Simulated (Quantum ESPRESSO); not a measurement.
pw.x input (Quantum ESPRESSO 7.5; LDA, PseudoDojo standard norm-conserving files, scalar-relativistic):

```
&CONTROL
  calculation = 'scf'
  pseudo_dir = './pseudo'
  outdir = './out'
  tprnfor = .true.
  tstress = .true.
/
&SYSTEM
  ibrav = 0
  nat = 10
  ntyp = 4
  ecutwfc = 96.0
  ecutrho = 384.0
  occupations = 'smearing'
  smearing = 'fd'
  degauss = 0.002
  nbnd = 51
/
&ELECTRONS
  conv_thr = 1e-09
/
ATOMIC_SPECIES
F 18.9984 F.upf
Na 22.9898 Na.upf
K 39.0983 K.upf
Co 58.9332 Co.upf
CELL_PARAMETERS angstrom
  0.000000000000   4.141460000000   4.141460000000
  4.141460000000   0.000000000000   4.141460000000
  4.141460000000   4.141460000000   0.000000000000
ATOMIC_POSITIONS crystal
F   0.226190000000   0.226190000000   0.773810000000
F   0.773810000000   0.773810000000   0.226190000000
F   0.773810000000   0.226190000000   0.226190000000
F   0.226190000000   0.773810000000   0.773810000000
F   0.226190000000   0.773810000000   0.226190000000
F   0.773810000000   0.226190000000   0.773810000000
Na   0.500000000000   0.500000000000   0.500000000000
K   0.250000000000   0.250000000000   0.250000000000
K   0.750000000000   0.750000000000   0.750000000000
Co   0.000000000000   0.000000000000   0.000000000000
K_POINTS automatic
6 6 6 0 0 0
```

End of the output:

```
     total energy              =    -812.28694924 Ry
     estimated scf accuracy    <       0.00002955 Ry
     total energy              =    -812.28695295 Ry
     estimated scf accuracy    <       0.00000051 Ry
     total energy              =    -812.28695331 Ry
     estimated scf accuracy    <       0.00000004 Ry
[...]
     the Fermi energy is     4.6577 ev
!    total energy              =    -812.28695331 Ry
     estimated scf accuracy    <          5.9E-10 Ry
     smearing contrib. (-TS)   =      -0.00000000 Ry
     internal energy E=F+TS    =    -812.28695331 Ry
     The total energy is F=E-TS. E is the sum of the following terms:
     one-electron contribution =    -517.07832958 Ry
     hartree contribution      =     297.54912115 Ry
     xc contribution           =    -158.51158671 Ry
     ewald contribution        =    -434.24615816 Ry
     convergence has been achieved in  10 iterations
     Forces acting on atoms (cartesian axes, Ry/au):
     atom    1 type  1   force =     0.00000000    0.00000000   -0.02494994
     atom    2 type  1   force =     0.00000000    0.00000000    0.02494994
     atom    3 type  1   force =    -0.02494994   -0.00000000    0.00000000
     atom    4 type  1   force =     0.02494994   -0.00000000    0.00000000
     atom    5 type  1   force =    -0.00000000   -0.02494994    0.00000000
     atom    6 type  1   force =    -0.00000000    0.02494994    0.00000000
     atom    7 type  2   force =     0.00000000   -0.00000000   -0.00000000
     atom    8 type  3   force =    -0.00000000    0.00000000    0.00000000
     atom    9 type  3   force =     0.00000000   -0.00000000   -0.00000000
     atom   10 type  4   force =     0.00000000    0.00000000    0.00000000
     Total force =     0.061115     Total SCF correction =     0.000063
     Computing stress (Cartesian axis) and pressure
          total   stress  (Ry/bohr**3)                   (kbar)     P=      -80.28
  -0.00054574   0.00000000   0.00000000          -80.28        0.00        0.00
   0.00000000  -0.00054574  -0.00000000            0.00      -80.28       -0.00
   0.00000000   0.00000000  -0.00054574            0.00        0.00      -80.28
```
In a gapped system the printed Fermi energy is only some level inside the gap.

Geometry of the Materials Project entry, not relaxed at this level.

The runs are not spin-polarised; magnetic order was not tried.
